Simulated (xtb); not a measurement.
Job for xtb: GFN2-xTB on CH6Si2 (SMILES C[Si][SiH3]), a point of a torsion scan.

```
$ xtb mol.xyz --gfn 2 --opt vtight --chrg 0 --uhf 0 --input xcontrol
9

C      1.66902432    -0.10503125     0.10222291
Si     0.31739314     0.55095706    -1.01097665
Si    -1.62193215    -0.37290936    -0.35909650
H      2.17494845    -0.90594825    -0.45920238
H      2.39149494     0.71284098     0.24333663
H      1.26210526    -0.45101844     1.05828817
H     -1.38695560    -1.43943580     0.61768472
H     -2.28233855    -0.86544438    -1.56528363
H     -2.38339231     0.67071067     0.33032703
$constrain
  force constant=1.0
  dihedral: 4,1,2,3,100.0
$end
```

Program output:

```
[...]
           -------------------------------------------------
          |                Calculation Setup                |
           -------------------------------------------------



           -------------------------------------------------
          |                 G F N 2 - x T B                 |
           -------------------------------------------------

        Reference                      10.1021/acs.jctc.8b01176
      * Hamiltonian:
        H0-scaling (s, p, d)           1.850000    2.230000    2.230000
        zeta-weighting                 0.500000
      * Dispersion:
        s8                             2.700000
        a1                             0.520000
        a2                             5.000000
        s9                             5.000000
      * Repulsion:
        kExp                           1.500000    1.000000
        rExp                           1.000000
      * Coulomb:
        alpha                          2.000000
        third order                    shell-resolved
        anisotropic                    true
        a3                             3.000000
        a5                             4.000000
        cn-shift                       1.200000
        cn-exp                         4.000000
        max-rad                        5.000000


          ...................................................
          :                      SETUP                      :
          :.................................................:
          :  # basis functions                  30          :
          :  # atomic orbitals                  28          :
          :  # shells                           14          :
          :  # electrons                        18          :
          :  max. iterations                   250          :
          :  Hamiltonian                  GFN2-xTB          :
          :  restarted?                      false          :
          :  GBSA solvation                  false          :
          :  PC potential                    false          :
          :  electronic temp.          300.0000000     K    :
          :  accuracy                    1.0000000          :
          :  -> integral cutoff          0.2500000E+02      :
          :  -> integral neglect         0.1000000E-07      :
          :  -> SCF convergence          0.1000000E-05 Eh   :
          :  -> wf. convergence          0.1000000E-03 e    :
          :  Broyden damping             0.4000000          :
          :  net charge                          0          :
          :  unpaired electrons                  0          :
          ...................................................

 iter      E             dE          RMSdq      gap      omega  full diag
   1     -8.6249442 -0.862494E+01  0.843E+00    1.03       0.0  T
   2     -8.6674922 -0.425480E-01  0.533E+00    1.34       1.0  T
   3     -8.6662285  0.126365E-02  0.385E+00    1.28       1.0  T
   4     -8.6756015 -0.937298E-02  0.133E+00    1.50       1.0  T
   5     -8.6772096 -0.160814E-02  0.348E-01    1.60       1.0  T
   6     -8.6772343 -0.246659E-04  0.168E-01    1.60       1.0  T
   7     -8.6772555 -0.212270E-04  0.620E-02    1.60       1.0  T
   8     -8.6772579 -0.238458E-05  0.335E-02    1.61       1.0  T
   9     -8.6772584 -0.479888E-06  0.570E-03    1.60       5.8  T
  10     -8.6772584 -0.179805E-07  0.265E-03    1.60      12.6  T
  11     -8.6772584 -0.660465E-08  0.134E-03    1.60      24.8  T
  12     -8.6772584 -0.690354E-09  0.277E-04    1.60     120.3  T
  13     -8.6772584 -0.233094E-10  0.116E-04    1.60     287.1  T

   *** convergence criteria satisfied after 13 iterations ***

         #    Occupation            Energy/Eh            Energy/eV
      -------------------------------------------------------------
         1        2.0000           -0.7274724             -19.7955
       ...           ...                  ...                  ...
         3        2.0000           -0.5275348             -14.3550
         4        2.0000           -0.4670514             -12.7091
         5        2.0000           -0.4632927             -12.6068
         6        2.0000           -0.4189983             -11.4015
         7        2.0000           -0.4138882             -11.2625
         8        2.0000           -0.3693198             -10.0497
         9        2.0000           -0.3063469              -8.3361 (HOMO)
        10                         -0.2473830              -6.7316 (LUMO)
        11                         -0.1833661              -4.9896
        12                         -0.1608295              -4.3764
        13                         -0.1505884              -4.0977
        14                         -0.1278526              -3.4790
       ...                                ...                  ...
        28                          0.9322133              25.3668
      -------------------------------------------------------------
                  HL-Ga
[...]
-0.2844557 Eh           -7.7404 eV

 SCC (total)                   0 d,  0 h,  0 min,  0.003 sec
 SCC setup                      ...        0 min,  0.000 sec (  1.367%)
 Dispersion                     ...        0 min,  0.000 sec (  0.502%)
 classical contributions        ...        0 min,  0.000 sec (  0.223%)
 integral evaluation            ...        0 min,  0.001 sec ( 22.984%)
 iterations                     ...        0 min,  0.001 sec ( 22.722%)
 molecular gradient             ...        0 min,  0.001 sec ( 49.303%)
 printout                       ...        0 min,  0.000 sec (  2.654%)

         :::::::::::::::::::::::::::::::::::::::::::::::::::::
         ::                     SUMMARY                     ::
         :::::::::::::::::::::::::::::::::::::::::::::::::::::
         :: total energy              -8.585208381421 Eh    ::
         :: gradient norm              0.000033214367 Eh/a0 ::
         :: HOMO-LUMO gap              1.762839928423 eV    ::
         ::.................................................::
         :: SCC energy                -8.679387078584 Eh    ::
         :: -> isotropic ES            0.011782174889 Eh    ::
         :: -> anisotropic ES         -0.002935853425 Eh    ::
         :: -> anisotropic XC         -0.007564454655 Eh    ::
         :: -> dispersion             -0.005357027985 Eh    ::
         :: repulsion energy           0.094178097034 Eh    ::
         :: add. restraining           0.000000600129 Eh    ::
         :: total charge              -0.000000000000 e     ::
         :::::::::::::::::::::::::::::::::::::::::::::::::::::

           -------------------------------------------------
          |                Property Printout                |
           -------------------------------------------------

    * Orbital Energies and Occupations

         #    Occupation            Energy/Eh            Energy/eV
      -------------------------------------------------------------
         1        2.0000           -0.7187003             -19.5568
         2        2.0000           -0.6075309             -16.5318
         3        2.0000           -0.5370941             -14.6151
         4        2.0000           -0.4644324             -12.6378
         5        2.0000           -0.4640509             -12.6275
         6        2.0000           -0.4056625             -11.0386
         7        2.0000           -0.4051299             -11.0241
         8        2.0000           -0.3719094             -10.1202
         9        2.0000           -0.3168473              -8.6219 (HOMO)
        10                         -0.2520641              -6.8590 (LUMO)
        11                         -0.1988983              -5.4123
        12                         -0.1544523              -4.2029
        13                         -0.1507421              -4.1019
        14                         -0.1241160              -3.3774
        15                         -0.0812937              -2.2121
        16                         -0.0766708              -2.0863
        17                         -0.0447546              -1.2178
        18                         -0.0418370              -1.1384
        19                          0.0143420               0.3903
        20                          0.0400324               1.0893
       ...                                ...                  ...
        28                          0.9750250              26.5318
      -------------------------------------------------------------
                  HL-Gap            0.0647832 Eh            1.7628 eV
             Fermi-level           -0.2844557 Eh           -7.7404 eV

     #   Z          covCN         q      C6AA      α(0)
     1   6 C        3.643    -0.204    24.929     7.178
     2  14 Si       1.818     0.292   189.319    29.240
     3  14 Si       3.693     0.328   101.566    19.304
     4   1 H        0.925     0.014     2.824     2.628
     5   1 H        0.925     0.014     2.824     2.628
     6   1 H        0.925     0.021     2.714     2.576
     7   1 H        0.915    -0.111     5.975     3.823
     8   1 H        0.915    -0.177     9.237     4.754
     9   1 H        0.915    -0.178     9.264     4.761

 Mol. C6AA /au·bohr⁶  :       1758.263921
 Mol. C8AA /au·bohr⁸  :      74566.388771
 Mol. α(0) /au        :         76.890894


Wiberg/Mayer (AO) data.
largest (>0.10) Wiberg bond orders for each atom

 ---------------------------------------------------------------------------
     #   Z sym  total        # sym  WBO       # sym  WBO       # sym  WBO
 ---------------------------------------------------------------------------
     1   6 C    3.964 --     5 H    0.990     4 H    0.986     6 H    0.980
                             2 Si   0.967
     2  14 Si   2.259 --     3 Si   1.147     1 C    0.967
     3  14 Si   3.850 --     2 Si   1.147     9 H    0.889     8 H    0.889
                             7 H    0.885
     4   1 H    1.000 --     1 C    0.986
     5   1 H    1.000 --     1 C    0.990
     6   1 H    1.000 --     1 C    0.980
     7   1 H    0.988 --     3 Si   0.885
     8   1 H    0.968 --     3 Si   0.889
     9   1 H    0.968 --     3 Si   0.889
 ---------------------------------------------------------------------------

Topologies differ in total number of bonds
Writing topology from bond orders to xtbtopo.mol

molecular dipole:
                 x           y           z       tot (Debye)
 q only:        0.637       0.543      -0.375
   full:        0.603      -0.006       0.093       1.550
molecular quadrupole (traceless):
                xx          xy          yy          xz          yz          zz
 q only:       -6.158      -0.500       2.936      -1.420      -1.629       3.223
  q+dip:       -3.629      -0.746       1.876      -0.845      -0.034       1.753
   full:       -3.443      -2.378       1.096      -0.021       2.988       2.347

           -------------------------------------------------
          |                Geometry Summary                 |
           -------------------------------------------------

      molecular mass/u    :       74.2293778
   center of mass at/Å    :       -0.2244205       0.0739694      -0.4305747
  moments of inertia/u·Å² :        0.3317497E+02   0.1479476E+03   0.1724813E+03
rotational constants/cm⁻¹ :        0.5081432E+00   0.1139433E+00   0.9773598E-01

 * 7 selected distances

     #   Z          #   Z                                           value/Å
     2  14 Si       3  14 Si                                      2.2935264 (max)
     1   6 C        4   1 H                                       1.0887502
     1   6 C        5   1 H                                       1.0884239 (min)
     1   6 C        6   1 H                                       1.0893536
     3  14 Si       7   1 H                                       1.4748590
     3  14 Si       8   1 H                                       1.4752459
     3  14 Si       9   1 H                                       1.4761457

 * 3 distinct bonds (by element types)

   Z      Z             #   av. dist./Å        max./Å        min./Å
   1 H    6 C           3     1.0888426     1.0893536     1.0884239
   1 H   14 Si          3     1.4754169     1.4761457     1.4748590
  14 Si  14 Si          1     2.2935264     2.2935264     2.2935264


optimized geometry written to: xtbopt.xyz


           -------------------------------------------------
          | TOTAL ENERGY               -8.585208381421 Eh   |
          | GRADIENT NORM               0.000033214367 Eh/α |
          | HOMO-LUMO GAP               1.762839928423 eV   |
           -------------------------------------------------
Note: The following floating-point exceptions are signalling: IEEE_UNDERFLOW_FLAG IEEE_DENORMAL
normal termination of xtb

------------------------------------------------------------------------
------------------------------------------------------------------------
 total:
 SCF:
 ANC optimizer:
```

The run finished.

Warnings raised: the energy holds the restraint's term.

Cost: roughly 0.15 core-seconds.
